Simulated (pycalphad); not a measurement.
CALPHAD calculation (pycalphad, COST 507 light-alloy database (1999)), 1 atm. The data set is of 1999 and partly superseded. Phase fractions are per mole of atoms. Kinetics are ignored, which matters at the lower temperatures.

Give the equilibrium state of Zn-0.09091Al (wt.%) at 52 °C.


```
T = 325.00 K, P = 101325 Pa, N = 1 mol of atoms
G = -13551 J/mol, H = 694 J/mol, S = 43.83 J/(mol K)  (SER reference)
chemical potentials (J/mol): Zn -13561, Al -9249
phase             fraction      x(Zn)      x(Al)
HCP_ZN              0.9981     0.9997   0.000348
FCC_A1              0.0019     0.0088     0.9912
```

FCC_A1 is fcc; HCP_ZN is hcp (Zn).
